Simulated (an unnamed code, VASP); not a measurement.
# AlSn3: VASP beside the unnamed code, part 2 of 2

Aim: how closely do two programs agree when they are given the same cell, functional and k mesh? The cell is generated by rule, not measured, and may not be a known phase. Of the first pair: The cell is taken from a series of runs on this material, whose earlier steps may have relaxed, scaled, displaced or heated it; both programs get it as it stands.

VASP 6.6.1 and the unnamed code.

So far: Starting point; the unnamed code: relaxation of cell and atoms, PBE with D4, pair 1; VASP: relaxation of cell and atoms, PBE with D4, pair 1; Differences; the unnamed code: relaxation of cell and atoms, PBE with D4, pair 2.

## 6. VASP: relaxation of cell and atoms, PBE with D4, pair 2

Level of this step: PBE with D4; plane waves and PAW (Sn_d, Al); invented cell (VASP).

Its own start cell and the same functional, mesh and smearing now go to VASP, with its own data sets.

Input file INCAR:

```
SYSTEM = AlSn3
PREC = Accurate
ENCUT = 500
EDIFF = 1E-07
NELM = 120
ISMEAR = 0
SIGMA = 0.1
LREAL = .FALSE.
ALGO = Normal
GGA = PE
IVDW = 13
NBANDS = 28
LORBIT = 11
LWAVE = .FALSE.
LCHARG = .FALSE.
ISIF = 3
IBRION = 2
NSW = 80
EDIFFG = -0.005
LASPH = .TRUE.
GGA_COMPAT = .FALSE.
NELMIN = 4
KPAR = 2
```

Input file POSCAR:

```
AlSn3
1.0
    4.5955422786      0.0000000000      0.0000000000
    0.0000000000      4.5955422786      0.0000000000
    0.0000000000      0.0000000000      4.5955422786
Sn Al
3 1
Direct
    0.0000000000      0.5000000000      0.5000000000
    0.5000000000      0.0000000000      0.5000000000
    0.5000000000      0.5000000000      0.0000000000
    0.0000000000      0.0000000000      0.0000000000
```

Input file KPOINTS:

```
Automatic mesh
0
Gamma
6 6 6
0 0 0
```

PAW data sets: Sn_d and Al (PBE family, release 64).

Command:

```
mpirun -np 2 vasp_std
```

Numbers of over 12 decimals in the logs are rounded to 6 here.

What it wrote:

```text
[... set-up lines as in an earlier step ...]
 entering main loop
       N       E                     dE             d eps       ncg     rms          rms(c)
DAV:   1     0.397526321611E+03    0.39753E+03   -0.21911E+04  1124   0.228E+03
DAV:   2     0.328934808002E+02   -0.36463E+03   -0.35890E+03  1124   0.539E+02
DAV:   3    -0.126980778475E+02   -0.45592E+02   -0.44658E+02  1304   0.176E+02
DAV:   4    -0.145775731492E+02   -0.18795E+01   -0.18667E+01  1324   0.380E+01
[...]
DAV:  11    -0.145699040268E+02    0.60056E-06   -0.49429E-07  1168   0.581E-03    0.223E-03
DAV:  12    -0.145699032936E+02    0.73314E-06   -0.11673E-07   800   0.367E-03    0.805E-04
DAV:  13    -0.145699032388E+02    0.54874E-07   -0.24710E-08   704   0.144E-03
   1 F= -.16185309E+02 E0= -.16174889E+02  d E =-.161853E+02
[...]
N       E                     dE             d eps       ncg     rms          rms(c)
DAV:   1    -0.146239570523E+02   -0.54054E-01   -0.89848E-01  1412   0.135E+01    0.106E+00
[...]
DAV:  10    -0.145851382526E+02    0.44369E-07   -0.10218E-08   648   0.123E-03
   2 F= -.16186285E+02 E0= -.16176013E+02  d E =-.976136E-03
 trial-energy change:   -0.000976  1 .order   -0.001012   -0.002399    0.000375
 step:   0.8553(harm=  0.8650)  dis= 0.00000  next Energy=   -16.186313 (dE=-0.100E-02)
[...]
N       E                     dE             d eps       ncg     rms          rms(c)
DAV:   1    -0.145839272550E+02    0.12110E-02   -0.18597E-02  1416   0.191E+00    0.154E-01
DAV:   2    -0.145832613285E+02    0.66593E-03   -0.11918E-03  1400   0.487E-01    0.680E-02
DAV:   3    -0.145831164157E+02    0.14491E-03   -0.47192E-04  1468   0.292E-01    0.949E-03
DAV:   4    -0.145831150273E+02    0.13884E-05   -0.16700E-05  1300   0.402E-02    0.343E-03
DAV:   5    -0.145831155215E+02   -0.49417E-06   -0.11433E-06  1536   0.926E-03    0.144E-03
DAV:   6    -0.145831162605E+02   -0.73901E-06   -0.30227E-07   772   0.742E-03    0.466E-04
DAV:   7    -0.145831166180E+02   -0.35751E-06   -0.47508E-08   656   0.208E-03    0.181E-04
DAV:   8    -0.145831165209E+02    0.97089E-07   -0.11757E-08   656   0.144E-03
   3 F= -.16186313E+02 E0= -.16176015E+02  d E =-.100398E-02
[...]
reached required accuracy - stopping structural energy minimisation
```

From OUTCAR (step 6):

```text
  Edisp (eV):   -1.60320

  Total       0.00017     0.00017     0.00017     0.00000     0.00000     0.00000
  in kB       0.00279     0.00279     0.00279     0.00000     0.00000     0.00000
  external pressure =        0.00 kB  Pullay stress =        0.00 kB

 POSITION                                       TOTAL-FORCE (eV/Angst)
 -----------------------------------------------------------------------------------
     -0.00000      2.30387      2.30387        -0.000000      0.000000      0.000000
      2.30387      0.00000      2.30387         0.000000      0.000000      0.000000
      2.30387      2.30387      0.00000         0.000000     -0.000000      0.000000
      0.00000      0.00000      0.00000         0.000000     -0.000000      0.000000
 -----------------------------------------------------------------------------------
    total drift:                                0.000000      0.000000      0.000000

  FREE ENERGIE OF THE ION-ELECTRON SYSTEM (eV)
  ---------------------------------------------------
  free  energy   TOTEN  =       -16.1863133309 eV

  energy  without entropy=      -16.1657175676  energy(sigma->0) =      -16.17601545

[... 1 part as in an earlier step ...]

[... 3 further parts left out ...]
[key lines of the parts left out:]
E-fermi :   8.2484
```

## 7. Side by side

Both answers:

```tsv
quantity	unnamed code	VASP	difference
volume (Å³)	97.76	97.83	-0.07 %
edge a after relaxation, in the typed setting (Å)	4.607	4.608	-0.02 %
```

## 8. The unnamed code: relaxation of cell and atoms, PBE with D4, pair 3

The relaxed volume is the usual yardstick between codes: in a stiff, nearly cubic crystal its relative difference is about their pressure difference at one cell divided by the bulk modulus. This pair takes another cell of the material, with 8 atoms against 4 for the pair before.

The cell is taken from a series of runs on this material, whose earlier steps may have relaxed, scaled, displaced or heated it; both programs get it as it stands.

Input file input.yaml:

```yaml
crystal:
  lattice:
    - [6.2098356596, 0.0, 0.0]
    - [0.0, 6.2098356596, 0.0]
    - [0.0, 0.0, 5.0238624186]
  atoms:
    - { symbol: Sn, position: [0.0, 0.0, 0.0] }
    - { symbol: Sn, position: [0.5, 0.5, 0.0] }
    - { symbol: Sn, position: [0.3145497151, 0.1854502849, 0.5] }
    - { symbol: Sn, position: [0.6854502849, 0.8145497151, 0.5] }
    - { symbol: Sn, position: [0.8145497151, 0.3145497151, 0.5] }
    - { symbol: Sn, position: [0.1854502849, 0.6854502849, 0.5] }
    - { symbol: Al, position: [0.0, 0.5, 0.0] }
    - { symbol: Al, position: [0.5, 0.0, 0.0] }
kpoints:
  mp_grid: { grid: [6, 6, 6] }
hamiltonian:
  xc: pbe
  dispersion: d4
scf:
  occupations: { method: methfessel_paxton, width: 0.15 }
output:
  forces: true
  stress: true
  eigenvalues: true
relax:
  adjacent_minimum: "off"
  f_tol: 0.001
  max_steps: 60
  cell: { stress_tol: 0.01 }
```

Command:

```
dft run input.yaml --threads 8 --pin off --max-ram 14336MiB --backend cpu --events-out ev --progress --plain --runs-dir out
```

What it wrote:

```text
[...]
Crystal: 8 atoms, lattice volume = 193.730 Å³
Basis set: ecut = 420 eV, 3821 PW (Γ), exchange–correlation on 90×90×72 points (8 copies of the dense FFT grid, shifted against one another)
Bands: 54, of which v1, the nominal top of the filled ones, is band 45 counted from 1 (44 counted from 0)
Symmetry: 16 space group operations
[...]
k-points: 40 of 216
[...]
- [0, 6.210567, 0.0]
    - [0.0, 0.0, 5.023030]
  atoms:
    - { symbol: Sn, position: [0, 0, 0.0] }
    - { symbol: Sn, position: [0.5, 0.5, 0.0] }
    - { symbol: Sn, position: [0.314561, 0.185439, 0.500000] }
    - { symbol: Sn, position: [0.685439, 0.814561, 0.500000] }
    - { symbol: Sn, position: [0.814561, 0.314561, 0.500000] }
    - { symbol: Sn, position: [0.185439, 0.685439, 0.500000] }
    - { symbol: Al, position: [0, 0.5, 0.0] }
    - { symbol: Al, position: [0.5, 0, 0.0] }
[key lines of the parts left out:]
SCF converged after 8 iterations
Free energy (F): -37222.386205 eV
Fermi energy:    10.536424 eV
P = ⅓ Tr σ = -0.0004 GPa (-0.004 kbar)
```

Wall time 4 s (8 threads of AMD EPYC 9R45 (Zen 5), shared host); peak memory 1.1 GiB.

## 9. VASP: relaxation of cell and atoms, PBE with D4, pair 3

The same cell, functional, mesh and smearing now go to VASP, with its own data sets.

INCAR, as its differences from that of step 6:

```diff
@@ -5,4 +5,4 @@
 NELM = 120
-ISMEAR = 0
-SIGMA = 0.1
+ISMEAR = 1
+SIGMA = 0.15
 LREAL = .FALSE.
@@ -11,3 +11,3 @@
 IVDW = 13
-NBANDS = 28
+NBANDS = 55
 LORBIT = 11
```

Input file POSCAR:

```
AlSn3
1.0
    6.2098360000      0.0000000000      0.0000000000
    0.0000000000      6.2098360000      0.0000000000
    0.0000000000      0.0000000000      5.0238620000
Sn Al
6 2
Direct
    0.0000000000      0.0000000000      0.0000000000
    0.5000000000      0.5000000000      0.0000000000
    0.3145496918      0.1854503082      0.5000000000
    0.6854503082      0.8145496918      0.5000000000
    0.8145496918      0.3145496918      0.5000000000
    0.1854503082      0.6854503082      0.5000000000
    0.0000000000      0.5000000000      0.0000000000
    0.5000000000      0.0000000000      0.0000000000
```

KPOINTS is that of step 6.

Command:

```
mpirun -np 2 vasp_std
```

What it wrote:

```text
[banner, memory and clock lines left out]
running    2 mpi-ranks, on    1 nodes
[...]
LDA part: xc-table for (Slater+PW92), standard interpolation
 POSCAR, INCAR and KPOINTS ok, starting setup
[...]
entering main loop
       N       E                     dE             d eps       ncg     rms          rms(c)
DAV:   1     0.985021676176E+03    0.98502E+03   -0.41929E+04  4644   0.238E+03
DAV:   2     0.130170363689E+03   -0.85485E+03   -0.83870E+03  4400   0.671E+02
DAV:   3    -0.193899834115E+02   -0.14956E+03   -0.14561E+03  4740   0.219E+02
DAV:   4    -0.292629262051E+02   -0.98729E+01   -0.96379E+01  5144   0.581E+01
[...]
DAV:  11    -0.294346734770E+02    0.35294E-05   -0.11271E-05  5548   0.251E-02    0.731E-03
DAV:  12    -0.294346724621E+02    0.10149E-05   -0.38181E-06  5276   0.237E-02    0.208E-03
DAV:  13    -0.294346725417E+02   -0.79615E-07   -0.27605E-07  3789   0.805E-03
   1 F= -.32676016E+02 E0= -.32677268E+02  d E =-.326760E+02
[...]
N       E                     dE             d eps       ncg     rms          rms(c)
DAV:   1    -0.294324809485E+02    0.21915E-02   -0.22701E-02  5603   0.151E+00    0.170E-01
DAV:   2    -0.294316789030E+02    0.80205E-03   -0.15412E-03  5559   0.408E-01    0.764E-02
DAV:   3    -0.294315004951E+02    0.17841E-03   -0.61894E-04  5690   0.241E-01    0.122E-02
DAV:   4    -0.294315005858E+02   -0.90726E-07   -0.29282E-05  5282   0.533E-02    0.465E-03
DAV:   5    -0.294315018764E+02   -0.12906E-05   -0.26926E-06  5584   0.188E-02    0.240E-03
DAV:   6    -0.294315027966E+02   -0.92018E-06   -0.36634E-07  3888   0.436E-03    0.103E-03
DAV:   7    -0.294315035655E+02   -0.76889E-06   -0.13086E-07  2725   0.344E-03    0.224E-04
DAV:   8    -0.294315035878E+02   -0.22314E-07   -0.34817E-08  2599   0.180E-03
   2 F= -.32676045E+02 E0= -.32677272E+02  d E =-.296689E-04
 trial-energy change:   -0.000030  1 .order   -0.000025   -0.000064    0.000013
 step:   0.8648(harm=  0.8268)  dis= 0.00004  next Energy=   -32.676046 (dE=-0.306E-04)
 reached required accuracy - stopping structural energy minimisation
```

Parts of OUTCAR (step 9):

```text
  Edisp (eV):   -3.24454

  Total       0.01508     0.01508     0.01063     0.00000     0.00000     0.00000
  in kB       0.12482     0.12482     0.08798     0.00000     0.00000     0.00000
  external pressure =        0.11 kB  Pullay stress =        0.00 kB

 POSITION                                       TOTAL-FORCE (eV/Angst)
 -----------------------------------------------------------------------------------
      0.00000      0.00000      5.02146         0.000000      0.000000      0.000000
      3.10404      3.10404      5.02146         0.000000      0.000000      0.000000
      1.95280      1.15125      2.51073         0.000202     -0.000202     -0.000000
      4.25529      5.05684      2.51073        -0.000202      0.000202      0.000000
      5.05684      1.95280      2.51073         0.000202      0.000202     -0.000000
      1.15125      4.25529      2.51073        -0.000202     -0.000202      0.000000
      0.00000      3.10404      5.02146         0.000000      0.000000      0.000000
      3.10404      0.00000      5.02146         0.000000      0.000000      0.000000
 -----------------------------------------------------------------------------------
    total drift:                                0.000000     -0.000000     -0.000000

  FREE ENERGIE OF THE ION-ELECTRON SYSTEM (eV)
  ---------------------------------------------------
  free  energy   TOTEN  =       -32.6760451733 eV

  energy  without entropy=      -32.6797251965  energy(sigma->0) =      -32.67727185

[... 1 part as in an earlier step ...]

[... 3 further parts left out ...]
[key lines of the parts left out:]
E-fermi :   8.2316
```

The run keeps the 16 symmetry operations of its start, so it cannot find a distortion of lower symmetry.

## 10. Comparison

Both answers:

```tsv
quantity	unnamed code	VASP	difference
volume (Å³)	193.74	193.53	+0.11 %
edge a after relaxation, in the typed setting (Å)	6.211	6.208	+0.04 %
edge c after relaxation, in the typed setting (Å)	5.023	5.021	+0.03 %
```

## 11. Outcome

- difference in volume (relaxation of cell and atoms, PBE with D4, pair 1): 0.11 %
- difference in volume (relaxation of cell and atoms, PBE with D4, pair 2): -0.071 %
- difference in volume (relaxation of cell and atoms, PBE with D4, pair 3): 0.11 %

What this shows: The difference in volume is 0.11 % (relaxation of cell and atoms, PBE with D4, pair 3), within the 1.2 % picked in this series as the mark of a large difference, as far as the stopping tolerances let one tell. 2 further pairs of this series are not shown here. How closely two codes agree says nothing of how well the functional describes the real material.

[Lines on the potential files, build, host, timing and source positions are cut from VASP's logs without a mark.]

[Logs are printed without paths, hosts, clocks, repeated set-up lines and the standing remarks that a program may print on its own settings, such as how far it seeks lower states.]

[Hosts, paths, dates, database ids (printed as entryN), source tags and the programs' standing remarks are cut or masked in the printed files.]

[VASP runs that did not converge can be left out without a line of their own.]
